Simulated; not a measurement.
Run on MnS (Fm-3m, 4 atoms in the cell): relaxation of cell and atoms.

Method: PBE (plane waves, PAW).

The change in words: atoms on their sites; basis.ecutwfc: 420 eV → 840 eV; relax: default → cell and atoms. Reference geometry:
```xyz
4
Lattice="5.2461 2.6231 2.6231 2.6231 5.2461 2.6231 2.6231 2.6231 5.2461" Properties=species:S:1:pos:R:3 pbc="T T T"
Mn     0.0289     0.0289     0.0289
Mn     5.2461     5.2461     5.2461
S      2.6231     2.6231     2.6231
S      7.8692     7.8692     7.8692
```
Moments meant for the start (each program seeds them in its own way; μB, in the order of the atoms Mn Mn S S): 5.0 -5.0 0.0 0.0.

Reference input (self-consistent single point, DFT, PBE, plane waves, default PAW files): basis.ecutwfc = 420 eV; kpoints.mp_grid.grid = 5 5 5; hamiltonian.xc = pbe; hamiltonian.pseudopotentials = {kind: paw} (the program's default PAW files); magnetization.spin_polarized = true; scf.occupations.method = fermi_dirac; scf.occupations.width = 0.02 eV. This run's input differs from it in these lines:

Input for the program:
```diff
@@ -6,3 +6,3 @@
   atoms:
-    - { symbol: Mn, position: [0.002751, 0.002751, 0.002751], spin: 5.0 }
+    - { symbol: Mn, position: [0.000000, 0.000000, 0.000000], spin: 5.0 }
     - { symbol: Mn, position: [0.500000, 0.500000, 0.500000], spin: -5.0 }
@@ -11,3 +11,3 @@
 basis:
-  ecutwfc: 420.0
+  ecutwfc: 840.0
 kpoints:
@@ -25,2 +25,4 @@
     width: 0.02
+relax:
+  cell: {}
 output:
```

Output (repeated stretches shortened):

```
   [... SCF lines of the steps left out ...]
relax step   1: F+E_penalty+E_count = -9603.88476142 eV  Δ(F+E_penalty+E_count) = +0.000e0 eV  max|allowed force component| = 1.262e-29 eV/Å  Δτ_max = 0.0000 Å  P = -4.422 GPa  Ω = 72.190 Å³  (11 SCF iters, dr2 threshold 1.00e-7 eV, accepted)
relax step   2: F+E_penalty+E_count = -9603.95070271 eV  Δ(F+E_penalty+E_count) = -6.594e-2 eV  max|allowed force component| = 9.096e-30 eV/Å  Δτ_max = 0.0000 Å  P = -0.634 GPa  Ω = 68.230 Å³  energy of the carried Pulay correction = +8.882e-5 eV  [...]
relax step   3: F+E_penalty+E_count = -9603.95185496 eV  Δ(F+E_penalty+E_count) = -1.152e-3 eV  max|allowed force component| = 5.141e-29 eV/Å  Δτ_max = 0.0000 Å  P = +0.066 GPa  Ω = 67.609 Å³  energy of the carried Pulay correction = +1.032e-4 eV  [...]
relax step   4: F+E_penalty+E_count = -9603.95186866 eV  Δ(F+E_penalty+E_count) = -1.370e-5 eV  max|allowed force component| = 5.159e-29 eV/Å  Δτ_max = 0.0000 Å  P = +0.001 GPa  Ω = 67.664 Å³  energy of the carried Pulay correction = +1.019e-4 eV  [...]
relax step   5: F+E_penalty+E_count = -9603.95177652 eV  Δ(F+E_penalty+E_count) = +9.215e-5 eV  max|allowed force component| = 2.579e-29 eV/Å  Δτ_max = 0.0000 Å  P = +0.001 GPa  Ω = 67.664 Å³  stress off target by 1.96e-3 GPa  SCF on the basis [...]
basis re-selected at this cell: Δ(F+E_penalty+E_count) = +9.215e-5 eV, ΔP = -0.000 GPa vs the last step
the relaxation is at rest under the 24 symmetry operations that the run kept from its start: a minimum is not shown …
the relaxation's final electronic state is not compared with the one that a single-point calculation of its input finds at the relaxed geometry …
Magnetization: 0.0000 μB (21.0000 up, 21.0000 down)
   [... lines left out ...]
Absolute magnetization: 8.8053 μB (∫|ρ↑−ρ↓|, with the PAW one-centre terms)
Free energy (F): -9603.951777 eV
Fermi energy:    10.948817 eV
  cell:  # Å, volume = 67.6643 Å³
   [... lines left out ...]
    - [2.5368276495085973, 2.5368276495085973, 5.1139958702524035]
  atoms:
    - { symbol: Mn, position: [2.0086244688304074e-34, 2.7887470611986187e-34, -7.638700383605404e-35] }
    - { symbol: Mn, position: [0.5, 0.5, 0.5] }
    - { symbol: S, position: [0.2499999999999999, 0.2499999999999999, 0.2499999999999999] }
    - { symbol: S, position: [0.7499999999999999, 0.7499999999999999, 0.7499999999999999] }
```

The run converged. 

Summary of the result:
* **Free energy E − TS (on the zero of these files)**: -9603.9518 eV
* **Top of the valence band (on the code's own zero)**: 10.53 eV
* **Gap on the k-point mesh**: 0.86 eV
* **Pressure**: 0.00 GPa
* **Size of the cell's spin moment**: 0.00 μB
* **Final cell**: a = b = c = 6.2469 Å, α = β = γ = 33.92°
* **Final volume per atom**: 16.92 Å³
* **Relaxation steps**: 5

The starting cell has typed, rounded lattice constants, without a prior relaxation at this level. Its lattice was rescaled by up to half a per cent. The magnetic order is the one reached from the typed start; others were not searched systematically. The relaxation keeps the symmetry of its start, so its end need not be a minimum. The program's pressure includes its estimate of the finite-basis (Pulay) stress.

Cost on one core of a shared machine: roughly 50 s.
